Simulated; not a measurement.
Worked example: self-consistent single point of Cs2S (P6_3/mmc, 6 atoms in the cell) in the unnamed code.

Method: HSE06, default PAW files made with PBE (plane waves; the unnamed code).

```
CELL_PARAMETERS angstrom
      5.82496     0.00000     0.00000
     -2.91248     5.04456     0.00000
      0.00000     0.00000     8.19225
ATOMIC_POSITIONS crystal
  Cs 0.00000 0.00000 0.50000
  Cs 0.00000 0.00000 0.00000
  Cs 0.66667 0.33333 0.25000
  Cs 0.33333 0.66667 0.75000
  S  0.33333 0.66667 0.25000
  S  0.66667 0.33333 0.75000
```

Reference input (self-consistent single point, DFT, PBE0, plane waves, default PAW files made with PBE): basis.ecutwfc = 420 eV; kpoints.mp_grid.grid = 4 4 2; hamiltonian.xc = pbe0; hamiltonian.pseudopotentials = {kind: paw} (the program's default PAW files); scf.occupations.method = fermi_dirac; scf.occupations.width = 0.01 eV. This run's input differs from it in these lines:

Input for the unnamed code:
```diff
@@ -17,3 +17,3 @@
 hamiltonian:
-  xc: pbe0
+  xc: hse06
   pseudopotentials: { kind: paw }
```

The program printed (abridged):

```
   [... inner SCF lines left out ...]
SCF 1 stopped early in 3 iterations: F = -24492.789662 eV  dr2 = 7.42e-5
Functional: x = pbe(κ = 0.804, μ = 0.2195149727645171) + 0.25 (exact − pbe) at short range (hse, ω = 0.20786987370883472 Å⁻¹), c = pbe(β = 0.06672455060314922); HSE06 as pw.x's `hse` composes it (authors' and Libxc's form: `xc: wpbeh`)
Exchange kernel: α = 0.2500, screened, ω = 0.2079 Å⁻¹, Wigner–Seitz truncation, v(0) = 1043.3013 eV·Å³, q-mesh 4×4×2, nearest image of the exchange supercell L = 16.38 Å, pair-density grid 24×24×30, without the augmentation charges, whose exchange [...]
SCF 2 stopped early in 7 iterations: F = -24513.891174 eV  dr2 = 3.16e-6
hybrid outer 1: dexx = +9.762e-3 eV, tail = 2.04e-5 eV
Exchange kernel: α = 0.2500, screened, ω = 0.2079 Å⁻¹, Wigner–Seitz truncation, v(0) = 1043.3013 eV·Å³, q-mesh 4×4×2, nearest image of the exchange supercell L = 16.38 Å, pair-density grid 24×24×30, without the augmentation charges, whose exchange [...]
SCF 3 converged in 6 iterations: F = -24513.891409 eV  dr2 = 3.18e-10
hybrid outer 2: dexx = +2.514e-7 eV, tail = 5.76e-9 eV, Δε = 1.24e-3 eV (about 2.51e-5 eV left of the loop's levels)
solve of the band table under the exchange operator …
hybrid SCF converged: 2 outer / 13 inner (+3 warm-up), last move |dexx| = 2.51e-7 eV, tail = 5.76e-9 eV
Stability not checked (fock_operator)
Free energy (F): -24513.891409 eV
Frozen-core exchange: fock
Internal energy: -24513.891409 eV  (E = F + TS)
E sigma→0 (E₀):  -24513.891409 eV
Fermi energy:    6.049402 eV
--- Forces (eV/Å), atoms counted from 1 ---
  atom   1  Cs     0.00000000    -0.00000000     0.00000000
   [... zero for the other atoms too ...]
--- Stress (GPa, compression-positive) ---
       -0.238976      -0.000000       0.000000
       -0.000000      -0.238976       0.000000
        0.000000       0.000000      -0.368675
  P = ⅓ Tr σ = -0.2822 GPa (-2.822 kbar)
  The stress holds the Pulay correction. Without it, at fixed plane waves, as pw.x and ABINIT print it: P = -0.2850 GPa
```

The run converged, with 16 iterations in all over 3 SCF loops. Against the reference run the pressure moves little (-0.33 to -0.28 GPa) and the gap on the mesh goes from 3.829 to 3.146 eV.

The starting cell comes from a database of computed structures (which also holds hypothetical and non-ambient phases and stackings), without a prior relaxation at this level. Its lattice was rescaled by a random factor within 2.5 % of one. The unnamed code's pressure includes its estimate of the finite-basis (Pulay) stress.

Cost on one core of a shared machine: roughly 2 min.
